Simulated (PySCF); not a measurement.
Gas-phase reaction: HCOOH = H2O + CO

Energies from PySCF (xtb for GFN2), thermal terms from the rigid-rotor harmonic-oscillator model, ideal gas at 1 bar. The comparison is the NASA 1993 polynomial table, which mixes measured and estimated data. † marks an energy on the PBE0/def2-TZVP geometry and frequencies; other levels use their own. 6-31G* has spherical d functions here. All species are closed-shell singlets. B3LYP is the form with VWN-RPA correlation. The harmonic model lacks anharmonicity and excited electronic states, which grow with temperature; levels with a mode under 35 cm⁻¹ are left out. Internal rotation in HCOOH is treated as a harmonic vibration of one conformer, which makes the entropy rough.

log10 K (1 bar standard state):

| T (K) | table | B3LYP/6-31G* | GFN2-xTB | PBE/def2-TZVP† | PBE0/def2-SVP† |
|---|---|---|---|---|---|
| 600 | 5.0 | -0.2 | -12.5 | 0.5 | -1.6 |
| 1000 | 5.9 | 2.9 | -4.5 | 3.3 | 2.1 |
| 1200 | 6.1 | 3.6 | -2.6 | 4.0 | 2.9 |
| 1600 | 6.3 | 4.5 | -0.1 | 4.8 | 4.0 |
| 2500 | 6.4 | 5.4 | 2.4 | 5.6 | 5.1 |
Ten kJ in ΔG° is worth 0.87 decades in K at 600 K and 0.21 at 2500 K.
